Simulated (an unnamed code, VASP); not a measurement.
**Cross-check of LiCl between VASP and the unnamed code**

Aim: how closely do two programs agree when they are given the same cell, functional and k mesh? The cell is taken from a series of VASP runs on this material, whose earlier steps may have relaxed, scaled or displaced it; both programs get it as it stands.

Calculated with the unnamed code; plane waves, with VASP 6.6.1 beside it; band structure at HSE06.

## 1. The starting structure

It takes space group Fm-3m (No. 225, cubic). Conventional cell: a = 5.143 Å, b = 5.143 Å, c = 5.143 Å, α = 90.00°, β = 90.00°, γ = 90.00°. Cl has 6 Li at 2.57 Å nearest. Nearest to Li lie 6 Cl at 2.57 Å. Farther neighbours and most contacts between anions are not listed.

## 2. The unnamed code: band structure, HSE06

The unnamed code runs on its default PAW (the set named soft_2) files.

The same path points are solved in both programs, so levels can be compared one by one.

The input, input.yaml:

```yaml
crystal:
  lattice:
    - [0.0, 2.5715, 2.5715]
    - [2.5715, 0.0, 2.5715]
    - [2.5715, 2.5715, 0.0]
  atoms:
    - { symbol: Cl, position: [0.5, 0.5, 0.5] }
    - { symbol: Li, position: [0.0, 0.0, 0.0] }
hamiltonian:
  xc: { exchange: pbe, correlation: pbe, exx: { coeff: 0.25, omega: 0.2 } }
  pseudopotentials: { kind: paw }
kpoints:
  mp_grid: { grid: [5, 5, 5] }
  band_path:
    path:
      - [0.0, 0.0, 0.0]
      - [0.5, 0.0, 0.5]
      - [0.5, 0.22222, 0.72222]
      - [0.40278, 0.34722, 0.75]
      - [0.125, 0.125, 0.25]
      - [0.04167, 0.04167, 0.08333]
      - [0.27778, 0.27778, 0.27778]
      - [0.55556, 0.38889, 0.55556]
      - [0.58333, 0.25, 0.66667]
      - [0.5, 0.30556, 0.69444]
      - [0.48611, 0.48611, 0.52778]
      - [0.625, 0.25, 0.625]
      - [0.5, 0.0, 0.5]
    npoints: 1
scf:
  occupations: { method: gaussian, width: 0.03 }
  n_extra_bands: 7
output:
  forces: true
  stress: true
  eigenvalues: true
```

Launch:

```
dft run input.yaml --threads 4 --pin off --max-ram 9216MiB --backend cpu --events-out ev --progress --plain --runs-dir out
```

Numbers of over 12 decimals in the logs are rounded to 6 here.

Log:

```text
Warning: output.stress: scf.convergence.dr2_threshold = 1e-7 eV (the SCF's general default) is looser than the 2e-10 eV advised for a printed stress (1e-10 eV for each atom of the cell: 2). What an SCF threshold leaves in a stress goes as its square root, and in the free energy as the threshold itself, and one threshold admits the most on a small cell: [figures from the program's tests cut] Set scf.convergence.dr2_threshold to 2e-10 eV or tighter. The threshold is an SCF's pass mark: one that does not reach it within its budget of iterations ends unconverged, or closes short of it on a stop that the run arms, and scf.convergence.dr2_threshold's page says what that costs each kind of run
Warning: output.stress: scf.exx.energy_threshold = 1e-6 eV is looser than the 2e-8 eV advised for a stress under a hybrid functional (1e-8 eV for each atom of the cell: 2). Every SCF of the exchange loop can meet its threshold on dr2 while the loop round them stops early: no threshold on dr2 bounds what that leaves in the stress. Set scf.exx.energy_threshold to 2e-8 eV or tighter. The threshold is the loop's pass mark: a loop that does not reach it within its budget of cycles ends unconverged, and scf.exx.energy_threshold's page has the law
scf.n_extra_bands = 7 over 5 filled bands (N_el = 10.0): the run solves 12 bands
Engine: dft, aarch64-unknown-linux-gnu
Pseudopotentials: kind: paw
Pseudopotential: Cl, paw, valence charge 7, recommended cutoff 420 eV (normal), Cl.paw
Pseudopotential: Li, paw, valence charge 3, recommended cutoff 420 eV (normal), Li.paw
Functional definition: unnamed
  parameter a_1 = 0.25
  parameter omega_1 = 0.2/angstrom
  exchange = pbe_x + (-a_1)*pbe_x_sr(omega_1) + a_1*exact_x_sr(omega_1)
  correlation = pbe_c
Crystal: 2 atoms, lattice volume = 34.009 Å³
Basis set: ecut = 420 eV, 645 PW (Γ), exchange–correlation on 50×50×50 points (8 copies of the dense FFT grid, shifted against one another)
Bands: 12, of which v1, the nominal top of the filled ones, is band 5 counted from 1 (4 counted from 0)
Symmetry: 48 space group operations
Space group: Fm-3m (ITA 225), of the structure as read, at distance tolerance 3.2e-5 Å
k-points: 10 of 125
Non-local potential: Cl, projectors of the file, l = 0: 2, l = 1: 2, l = 2: 2
Non-local potential: Li, projectors of the file, l = 0: 3, l = 1: 2, l = 2: 1
PAW form: soft (Blöchl's): semilocal exchange-correlation on the pseudo side does not see the compensation charge
PAW frozen core: Cl, regenerated for the run's functional, and the local potential with it (the file was generated under x = pbe(κ = 0.804, μ = 0.219515), c = pbe(β = 0.066725))
PAW one-centre angular grid: Cl, 110 points (default); XC on 64 Gauss nodes
PAW one-centre angular grid: Li, 110 points (default); XC on 96 Gauss nodes
Initial density: superposition of atomic densities (neutral atoms: chi_scale 0, normalization atom), corrected by the library's trained network
Initial wavefunctions: pseudopotential atomic-orbital guess
Functional: x = pbe(κ = 0.804, μ = 0.219515), c = pbe(β = 0.066725), warm-up for x = pbe(κ = 0.804, μ = 0.219515) + 0.25 (exact − pbe) at short range (hse, ω = 0.2 Å⁻¹), c = pbe(β = 0.066725)
SCF iter   1: F=—  HF=-1287.831646 eV  |F-HF|=—  |Δ(HF+E_count)|=         —  Δρ=5.90e-4  dr2=1.53e-4  ethr=1.77e-3  ⟨swp⟩=2.0  Hψ=827  notcnv=0
preconditioner: auto → none  [insulator: Δε(μ)=6.280 eV  Ē_g=16.620 eV  σ=0.030 eV  W_gap=1.00  n_scr=8 (ndim 8)  ℏωp=18.0 eV  f_vac=0.000  D(μ)=0.00/eV (n_scr^D=0)]
iter 2 solved again at ethr=2.91e-8 eV; its pass at ethr=1.53e-6 eV (dr2=2.91e-6 eV) is discarded
SCF iter   2: F=-1287.831489 eV  HF=-1287.831507 eV  |F-HF|=1.82e-5  |Δ(HF+E_count)|=   1.39e-4  Δρ=9.36e-5  dr2=2.89e-6  ethr=2.91e-8  ⟨swp⟩=2.4  Hψ=423  notcnv=0  defer=2
SCF 1 stopped early in 2 iterations: F = -1287.831489 eV  dr2 = 2.89e-6
  greatest PAW one-centre occupation: 1.000 electrons in one spin orbital (limit 2), on the Li atom at site 1 (counted from 0), in its partial waves of l = 0
Initial density: handed on by an earlier stage of this run
Initial wavefunctions: those handed on with the density
Functional: x = pbe(κ = 0.804, μ = 0.219515) + 0.25 (exact − pbe) at short range (hse, ω = 0.2 Å⁻¹), c = pbe(β = 0.066725)
Exchange kernel: α = 0.2500, screened, ω = 0.2000 Å⁻¹, Wigner–Seitz truncation, v(0) = 1120.0138 eV·Å³, q-mesh 5×5×5, nearest image of the exchange supercell L = 18.18 Å, pair-density grid 15×15×15, without the augmentation charges, whose exchange is taken in its separable form by FFT convolution over the k-point mesh (sized by the pseudopotential files, 20×20×20 at the most), smooth part of the exact exchange by density-matrix convolution
Frozen-core exchange: fock
SCF iter   1: F=—  HF=-1288.690444 eV  |F-HF|=—  |Δ(HF+E_count)|=         —  Δρ=3.03e-3  dr2=1.80e-3  ethr=2.89e-7  ⟨swp⟩=6.9  Hψ=617  notcnv=0
preconditioner: auto → none  [insulator: Δε(μ)=7.673 eV  Ē_g=18.688 eV  σ=0.030 eV  W_gap=1.00  n_scr=8 (ndim 8)  ℏωp=18.0 eV  f_vac=0.000  D(μ)=0.00/eV (n_scr^D=0)]
SCF iter   2: F=—  HF=-1288.689936 eV  |F-HF|=—  |Δ(HF+E_count)|=   5.08e-4  Δρ=1.41e-3  dr2=5.19e-4  ethr=2.89e-7  ⟨swp⟩=4.0  Hψ=230  notcnv=0
SCF iter   3: F=—  HF=-1288.689820 eV  |F-HF|=—  |Δ(HF+E_count)|=   1.16e-4  Δρ=4.28e-5  dr2=1.00e-4  ethr=2.89e-7  ⟨swp⟩=3.0  Hψ=223  notcnv=0
SCF iter   4: F=—  HF=-1288.690912 eV  |F-HF|=—  |Δ(HF+E_count)|=   1.09e-3  Δρ=2.09e-4  dr2=1.19e-5  ethr=9.56e-9  ⟨swp⟩=4.0  Hψ=360  notcnv=0
SCF iter   5: F=-1288.690910 eV  HF=-1288.690911 eV  |F-HF|=1.19e-6  |Δ(HF+E_count)|=   1.18e-6  Δρ=3.20e-5  dr2=8.33e-7  ethr=9.56e-9  ⟨swp⟩=3.0  Hψ=223  notcnv=0
SCF 2 stopped early in 5 iterations: F = -1288.690910 eV  dr2 = 8.33e-7
  greatest PAW one-centre occupation: 0.999 electrons in one spin orbital (limit 2), on the Li atom at site 1 (counted from 0), in its partial waves of l = 0
hybrid outer 1: dexx = +1.228e-3 eV, tail = 3.91e-6 eV
Exchange kernel: α = 0.2500, screened, ω = 0.2000 Å⁻¹, Wigner–Seitz truncation, v(0) = 1120.0138 eV·Å³, q-mesh 5×5×5, nearest image of the exchange supercell L = 18.18 Å, pair-density grid 15×15×15, without the augmentation charges, whose exchange is taken in its separable form by FFT convolution over the k-point mesh (sized by the pseudopotential files, 20×20×20 at the most), smooth part of the exact exchange by density-matrix convolution
Frozen-core exchange: fock
SCF iter   1: F=—  HF=-1288.690931 eV  |F-HF|=—  |Δ(HF+E_count)|=         —  Δρ=2.50e-5  dr2=1.73e-7  ethr=1.95e-7  ⟨swp⟩=4.2  Hψ=318  notcnv=0
preconditioner: auto → none  [insulator: Δε(μ)=7.701 eV  Ē_g=18.688 eV  σ=0.030 eV  W_gap=1.00  n_scr=8 (ndim 8)  ℏωp=18.0 eV  f_vac=0.000  D(μ)=0.00/eV (n_scr^D=0)]
SCF iter   2: F=-1288.690931 eV  HF=-1288.690931 eV  |F-HF|=1.34e-9  |Δ(HF+E_count)|=  5.25e-10  Δρ=3.32e-6  dr2=6.79e-9  ethr=1.52e-9  ⟨swp⟩=3.9  Hψ=220  notcnv=0
SCF 3 converged in 2 iterations: F = -1288.690931 eV  dr2 = 6.79e-9
  Residual-converged pass: ⟨swp⟩=2.9  Hψ=185  notcnv=0  max |occ|·‖R‖ = 2.4e-6 eV (tolerance 2.4e-6 eV)  dr2=6.78e-9  dr2_onsite=5.63e-10  max |Δocc| = 0.0e0
hybrid outer 2: dexx = +5.803e-8 eV, tail = 1.53e-8 eV, Δε = 8.53e-4 eV (about 6.42e-5 eV left of the loop's levels)
NSCF: frozen V_eff on 13 k-points
hybrid SCF converged: 2 outer / 7 inner (+2 warm-up), last move |dexx| = 5.80e-8 eV, tail = 1.53e-8 eV
Stability not checked: this state was not tested for a lower state beside it, because the functional holds exact exchange (a hybrid, or Hartree-Fock), whose exchange loop this test does not read (fock_operator; see scf.lower_state_search)
Free energy (F): -1288.690931 eV
Frozen-core exchange: fock
Harris-Foulkes:  -1288.690931 eV  (|F-HF|=1.34e-9)
Internal energy: -1288.690931 eV  (E = F + TS)
E sigma→0 (E₀):  -1288.690931 eV
Fermi energy:    4.515780 eV
--- Per-component energies (eV) ---
  E_band       = -122.047611
  E_kinetic    = 183.614955
  E_local      = -326.430922  (includes V_loc(G=0)·N_el)
  E_nonlocal   = -4.921523
  E_hartree    = 95.395941
  E_xc         = -95.359688
  E_vxc        = -109.282150  (∫ρ·V_xc dr)
  E_exx        = -26.987603  (= α·E_x^exact, valence–valence)
  E_paw        = -677.546738  (= ΣΔE_a)
  E_vpaw       = -1.845560  (= ΣTr[D̂ρ^β])
  E_aug_tail   = 0.000081  (compensation charges beyond the density's cutoff)
  E_ewald      = -436.344230
  E_core_change = -0.111204  (= ΣΔE_core)
  E_smearing   = -0.000000  (= −TS)
  E_closure    = -0.000000  (closes the sum)
  Σ components = -1288.690931   (vs F -1288.690931, Δ=0.00e0)
--- Forces (eV/Å), atoms counted from 1 ---
  atom   1  Cl     0.00000000     0.00000000    -0.00000000
  atom   2  Li    -0.00000000    -0.00000000    -0.00000000
  max |Σ_I F_I| component: 3.04e-30 eV/Å
--- Stress (GPa, compression-positive) ---
       -0.513048      -0.000000       0.000000
        0.000000      -0.513048       0.000000
        0.000000       0.000000      -0.513048
  P = ⅓ Tr σ = -0.5130 GPa (-5.130 kbar)
--- Band table (eV; the first three rows and the last of 10) ---
  k-point 0: bands = [... 1 lower, -13.9659, 0.6652, 0.6652, 0.6652, 8.3663, 14.0513, 14.0513, 14.0513, ... 3 higher]
  k-point 1: bands = [... 1 lower, -13.7700, -0.5456, 0.5627, 0.5627, 9.2201, 12.9749, 13.3533, 13.3533, ... 3 higher]
  k-point 2: bands = [... 1 lower, -13.4189, -2.1067, 0.4105, 0.4105, 8.9294, 11.8506, 11.8506, 14.7105, ... 3 higher]
  k-point 9: bands = [... 1 lower, -13.1668, -1.8046, -1.1583, -0.2516, 11.3445, 11.7707, 11.9690, 13.9802, ... 3 higher]
```

Wall time 13 s (4 threads of Arm Neoverse V1, shared host); peak memory 0.57 GiB; 48 s of CPU time.

In the SCF lines HF is the Harris–Foulkes energy and dr2 the Hartree energy of the density residual, in eV; the loop may stop once dr2 is under the threshold and the program's other checks hold. Hψ counts applications of the Hamiltonian.

[end of part 1 of 2]

[Lines on the potential files, build, host, timing and source positions are cut from VASP's logs without a mark.]

[Logs are printed without paths, hosts, clocks, repeated set-up lines and the standing remarks that a program may print on its own settings, such as how far it seeks lower states.]

[Hosts, paths, dates, database ids (printed as entryN), source tags and the programs' standing remarks are cut or masked in the printed files.]
